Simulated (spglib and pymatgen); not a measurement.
```
CELL_PARAMETERS angstrom
      5.94351     0.00000     0.00000
      0.00000     5.10965     0.00000
      0.00000     0.00000     8.41489
ATOMIC_POSITIONS crystal
  Eu 0.75613 0.25000 0.41607
  Eu 0.24387 0.75000 0.58393
  Eu 0.74387 0.75000 0.91607
  Eu 0.25613 0.25000 0.08393
  C  0.91362 0.25000 0.75888
  C  0.08638 0.75000 0.24112
  C  0.58638 0.75000 0.25888
  C  0.41362 0.25000 0.74112
  O  0.58665 0.53088 0.18166
  O  0.41335 0.46912 0.81834
  O  0.91335 0.46912 0.68166
  O  0.08665 0.53088 0.31834
  O  0.08665 0.96912 0.31834
  O  0.91335 0.03088 0.68166
  O  0.41335 0.03088 0.81834
  O  0.58665 0.96912 0.18166
  O  0.09721 0.75000 0.08784
  O  0.90279 0.25000 0.91216
  O  0.40279 0.25000 0.58784
  O  0.59721 0.75000 0.41216
```

### Question
Compute the reciprocal basis b1, b2, b3 (a_i·b_j = 2π δ_ij).

### Answer
rows in 1/Å:
```
1.0572  0.0000  0.0000
0.0000  1.2297  0.0000
0.0000  0.0000  0.7467
```

Zone volume 0.9706 Å⁻³.

### Question
Reduce the Γ-centred 6×8×4 Monkhorst–Pack mesh by symmetry and time reversal: how many points are left?

### Answer
60 of 192.

The structure is the DFT-relaxed one (GGA, GGA+U or r2SCAN) of Materials Project entry mp-554518. By spglib and pymatgen, symprec 0.01 Å.
